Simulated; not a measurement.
DFT, PBE, plane waves, the program's default PAW files, spin-polarised: bcc Fe, atoms displaced (Fe16), 16 atoms, spin-polarised from a ferromagnetic start (3 μB on Fe). Basis and mesh were picked for this test and aren't claimed converged.

| Quantity | Result |
|---|---|
| cell | 5.73, 5.73, 5.73 Å; 90, 90, 90° |
| distance to the nearest atom | 2.33 to 2.43 Å |
| task | single point |
| k mesh | 4×4×4 |
| hamiltonian.xc | pbe |
| kind of files | paw |
| scf.occupations.method | fermi_dirac |
| scf.occupations.width | 0.1 eV |
| output.forces | true |
| magnetization.spin_polarized | true |
| memory maximum (--max-ram) | 200GiB |
| accuracy | medium (default) |
| basis.precision | auto (default) |
| basis.xc_grid | 2 (default) |
| scf.eigensolver.kind | auto (default) |
| scf.mixing.algorithm | auto (default) |
| scf.mixing.preconditioner | auto (default) |
| scf.convergence.dr2_threshold | 1e-07 (default) |
| scf.lower_state_search | light (default) |
| k-points after symmetry (for each spin) | 36 |
| bands at the start | 183 |
| electrons | 256 |
| plane waves at Γ | 3743 |
| cutoff (eV) | 420 |
| FFT grid | 40×40×40 |
| symmetry operations | 1 |

It runs on a single node (AMD EPYC (Zen 5), 96 cores on 1 socket, no SMT, 12 L3 cache groups).

Wall times, medians of two to five repeats, each run alone on the node (launch to exit). Unless noted, each process is bound to its own block of adjacent cores. Build: release build for x86-64 with AVX-512, one process with threads. Other compilers and libraries give other times. Scratch files lie in a memory file system.

Measured:

```csv
cores,layout,wall time
16,16 threads,13.3 s
24,24 threads,10.4 s
32,32 threads,8.48 s
64,64 threads,6.62 s
```

### Question
Fit T(p) = s + w/p to these times and predict the runs with 48 threads and with 96 threads. How well does the fit hold?

### Answer
A fit of relative deviations gives s = 4.31 s and w = 142 core-seconds; it misses the rows shown by at most 3 %.

```csv
cores,layout,fit,measured,measured against fit
48,48 threads,7.28 s,7.24 s,-0 %
96,96 threads,5.79 s,7.00 s,+21 %
```

Efficiency, counted from 16 cores, is near one half at 64 cores. The shortest time, 6.6 s, comes at 64 cores (96: level within 8 % or the scatter of repeats). The share that grows most is that of set-up and steps outside the phases: from 21 % of the time on 16 cores to 37 % on 96. The largest part on 96 cores, band solves (diag), takes 9.4 s on 16 and 3.5 s there.

Keys are those of the program.
